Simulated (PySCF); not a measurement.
Isomers of C3H4O2. Isolated molecules, 0 K electronic values unless said otherwise. One relaxed conformer stands for each flexible species; it need not be the lowest. Strings in code marks are SMILES.

Calculation: B3LYP-D3(BJ)/def2-TZVP in PySCF. All candidates: neutral, multiplicity 1. B3LYP has the VWN-RPA correlation part, as in Gaussian. Delta-SCF ions had no search for a lower state. Excitations are Tamm–Dancoff values on a coarser integration grid. The basis has no diffuse functions, so Rydberg states are missing or too high.

- S1 excitation (TDA): 3.97 eV
- LUMO: -2.03 eV
- vertical ionisation energy (Delta-SCF): 9.75 eV

**Question.** Say which member has these values.
(A) `O=C/C=C/O` (O–C–C–C torsion 0°, C–C–O–H torsion 0°)
(B) `O=C/C=C\O` (O–C–C–C torsion 0°, C–C–O–H torsion 0°)
(C) `O=C=CCO`
(D) `OC#CCO`

**Answer.** B, `O=C/C=C\O` (O–C–C–C torsion 0°, C–C–O–H torsion 0°). The others give `OC#CCO`: 5.83 eV, -0.08 eV, 9.52 eV; `O=C/C=C/O` (O–C–C–C torsion 0°, C–C–O–H torsion 0°): 3.74 eV, -1.77 eV, 9.60 eV; `O=C=CCO`: 3.79 eV, -1.42 eV, 9.40 eV
